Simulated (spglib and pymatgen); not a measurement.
An unreduced description of a crystal follows.

```cif
data_Ca6O14Ti4
_chemical_formula_sum 'Ca6 O14 Ti4'
_space_group_name_H-M_alt 'P 1'
_space_group_IT_number 1
_cell_length_a 19.44293
_cell_length_b 11.47227
_cell_length_c 5.45651
_cell_angle_alpha 61.600
_cell_angle_beta 90.000
_cell_angle_gamma 147.929
loop_
_space_group_symop_operation_xyz
  'x, y, z'
loop_
_atom_site_label
_atom_site_type_symbol
_atom_site_fract_x
_atom_site_fract_y
_atom_site_fract_z
_atom_site_occupancy
Ca1 Ca 0.35311 0.79674 0.31854 1
Ca2 Ca 0.83651 0.76354 0.85174 1
Ca3 Ca 0.16153 0.78854 0.40227 1
Ca4 Ca 0.97815 0.79674 0.31854 1
Ca5 Ca 0.46155 0.76354 0.85174 1
Ca6 Ca 0.65313 0.77174 0.91907 1
O1 O 0.36159 0.35726 0.08675 1
O2 O 0.72843 0.92234 0.21558 1
O3 O 0.98009 0.20190 0.66402 1
O4 O 0.08623 0.63794 0.99998 1
O5 O 0.41792 0.90616 0.76615 1
O6 O 0.83457 0.35838 0.00754 1
O7 O 0.53019 0.35726 0.08675 1
O8 O 0.05833 0.35838 0.00754 1
O9 O 0.39674 0.65412 0.51819 1
O10 O 0.28447 0.20302 0.74099 1
O11 O 0.02276 0.90616 0.76615 1
O12 O 0.45307 0.20302 0.74099 1
O13 O 0.79190 0.65412 0.51819 1
O14 O 0.75633 0.20190 0.66402 1
Ti1 Ti 0.75702 0.78048 0.36783 1
Ti2 Ti 0.55798 0.78048 0.36783 1
Ti3 Ti 0.25668 0.77980 0.86851 1
Ti4 Ti 0.05764 0.77980 0.86851 1
```

Problem. Find the space group, the conventional cell and the occupied Wyckoff positions.

Solution. Orthorhombic, point group mm2, Pearson symbol oS48; the primitive cell holds 24 atoms. Sites, in one of the equivalent choices of origin:

Space group Cmc2₁ (No. 36); a = 19.443 Å, b = 5.416 Å, c = 5.457 Å, α = 90.00°, β = 90.00°, γ = 90.00°

```
atom  site  symmetry       x       y       z
----  ----  --------  ------  ------  ------
Ca      4a       m..  0.0000  0.2542  0.0384
Ca      8b         1  0.3125  0.2417  0.4629
Ti      8b         1  0.0995  0.2498  0.4959
O       8b         1  0.1119  0.0391  0.2135
O       8b         1  0.4157  0.0386  0.2916
O       8b         1  0.3024  0.1870  0.0199
O       4a       m..  0.0000  0.1789  0.4855
```

Structure: Materials Project mp-4163, relaxed with DFT. Worked out with spglib and pymatgen to 0.01 Å.
